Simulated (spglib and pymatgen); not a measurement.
Simulated powder pattern, Fe Kα, λ = 1.93735 Å (kinematic, ideal powder, no thermal factors, no anomalous dispersion; the 14 strongest lines at most, above 1 %, up to 2θ = 90°):

```csv
2θ (°),I/Imax (%)
35.07,51
36.19,4.4
43.78,50
51.28,72
52.12,100
64.37,36
70.36,18
74.10,1.2
76.81,27
85.36,35
87.33,15
87.98,2.2
```

Task: To which candidate does the pattern belong?
A. NiH2O2, C2/m (No. 12), a = 5.4530 Å, b = 3.1734 Å, c = 4.6188 Å, α = γ = 90.00°, β = 93.79°
B. MnHO2, Cm (No. 8), a = 5.6593 Å, b = 2.8881 Å, c = 4.7520 Å, α = γ = 90.00°, β = 107.53°
C. CdH2O2, C2 (No. 5), a = 6.2376 Å, b = 3.5384 Å, c = 4.8052 Å, α = γ = 90.00°, β = 95.12°
D. NaHO, P4/nmm, origin choice 1 (No. 129), a = b = 4.4104 Å, c = 3.2154 Å, α = β = γ = 90.00°

Result: D, NaHO, P4/nmm, origin choice 1 (No. 129), a = b = 4.4104 Å, c = 3.2154 Å, α = β = γ = 90.00°

Other candidates: NiH2O2, DFT-relaxed, Materials Project mp-1180084; MnHO2, DFT-relaxed, Materials Project mp-1002573; CdH2O2, DFT-relaxed, Materials Project mp-625565.

Coordinates from mp-1179949 of the Materials Project (computed, not measured). Analysis: spglib and pymatgen, 0.01 Å.
